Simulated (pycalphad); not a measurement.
Effect of Al content in Mg-Zn-Cu-Al

Source of the numbers: pycalphad with the COST 507 light-alloy database (1999); pressure 1 atm. The database dates from 1999; later assessments differ in places, in temperatures and in the compounds included. Not assessed as a whole: an extrapolation from subsystems, which can miss ternary compounds. Amounts are mole fractions of atoms.

### Question
One of these alloys has its liquidus at 894 K, its solidus at 756 K, and holds HCP_A3 0.96, QPHASE 0.02, TAU 0.01 at 490 K. Which?
(A) Mg-0.42Zn-0.57Cu-2.85Al (at.%)
(B) Mg-0.42Zn-0.57Cu-0.95Al (at.%)
(C) Mg-0.42Zn-0.57Cu-0.24Al (at.%)
(D) Mg-0.42Zn-0.57Cu-3.8Al (at.%)
(E) Mg-0.42Zn-0.57Cu-0.71Al (at.%)

### Answer
D, Mg-0.42Zn-0.57Cu-3.8Al (at.%). The others: Mg-0.42Zn-0.57Cu-0.24Al (at.%), liquidus 914, solidus 727; Mg-0.42Zn-0.57Cu-0.71Al (at.%), liquidus 911, solidus 767; Mg-0.42Zn-0.57Cu-0.95Al (at.%), liquidus 910, solidus 772; Mg-0.42Zn-0.57Cu-2.85Al (at.%), liquidus 899, solidus 764

Database names, with the compositions (at.%) that they take in these runs: QPHASE: Al 44 Mg 37 Cu 19; TAU: Al 47-50 Mg 40 Cu 10-12 Zn 0. HCP_A3 is hcp.
